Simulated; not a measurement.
A geometry relaxed with B3LYP-D3(BJ)/def2-TZVP, charge 0, multiplicity 1:

```xyz
6

O      2.0844    -0.5627    -0.6257
C      1.0603    -0.1390    -0.2773
C     -0.0927     0.3598     0.1224
O     -1.0680    -0.4783     0.6552
H     -0.2272     1.4336     0.1326
H     -1.7568    -0.6134    -0.0073
```

Problem. Write the SMILES and the bond lengths and angles.

Solution. `O=C=CO`
Bonded distances (Å): O1–C2 1.162, C2–C3 1.318, C3–O4 1.392, C3–H5 1.082, O4–H6 0.965. Angles (°): O1–C2–C3 179.1, C2–C3–O4 120.1, C2–C3–H5 119.1, O4–C3–H5 120.4, C3–O4–H6 108.8.
